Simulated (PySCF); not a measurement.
Gas-phase reaction: 4 CH₃SiH₂ + H₂ → 2 (CH₃)₂SiH₂ + Si₂H₆

Energies from PySCF, thermal terms from the rigid-rotor harmonic-oscillator model, ideal gas at 1 bar. † marks an energy on the PBE0/def2-TZVP geometry and frequencies; other levels use their own. MP2 and CCSD(T) freeze the core. 6-31G* has spherical d functions here. Open shells (unrestricted): CH₃SiH₂ (multiplicity 2); the rest are closed-shell singlets. B3LYP is the form with VWN-RPA correlation. CH₃SiH₂: computed as isolated molecules; such fragments, hydroxides, amides, oligomers or adducts are transient or little studied in the gas. MP2 isn't extrapolated to the basis-set limit; its ΔH°(298 K) is -633.8 kJ in def2-SVP and -659.6 kJ in def2-TZVPP. CCSD(T) isn't extrapolated to the basis-set limit; its ΔH°(298 K) is -636.2 kJ in def2-SVP and -660.2 kJ in def2-TZVPP. The harmonic model lacks anharmonicity and excited electronic states, which grow with temperature; levels with a mode under 35 cm⁻¹ are left out. Internal rotation in CH₃SiH₂, (CH₃)₂SiH₂, Si₂H₆ is treated as a harmonic vibration of one conformer, which makes the entropy rough.

ΔH° and ΔS° at 298 K: B3LYP/6-31G* -626 kJ, -334 J/K; B3LYP/def2-TZVP† -628 kJ, -334 J/K; CCSD(T)/def2-SVP† -636 kJ, -334 J/K; HF/6-31G* -524 kJ, -335 J/K; M06-2X/def2-TZVP† -634 kJ, -334 J/K; MP2/def2-TZVPP† -660 kJ, -334 J/K.

Problem. With the heat capacities included, give log10 K (1 bar) at 800, 1000, 1800, 2000, 2500 K from B3LYP/6-31G*, B3LYP/def2-TZVP†, CCSD(T)/def2-SVP†, HF/6-31G*, M06-2X/def2-TZVP†, MP2/def2-TZVPP†.

Solution. 
```tsv
T (K)	B3LYP/6-31G*	B3LYP/def2-TZVP†	CCSD(T)/def2-SVP†	HF/6-31G*	M06-2X/def2-TZVP†	MP2/def2-TZVPP†
800	23.3	23.5	24.0	16.6	23.9	25.6
1000	15.2	15.3	15.8	9.8	15.6	17.0
1800	0.9	1.1	1.3	-2.1	1.2	2.0
2000	-0.8	-0.7	-0.5	-3.6	-0.5	0.2
2500	-3.9	-3.8	-3.6	-6.1	-3.6	-3.1
```
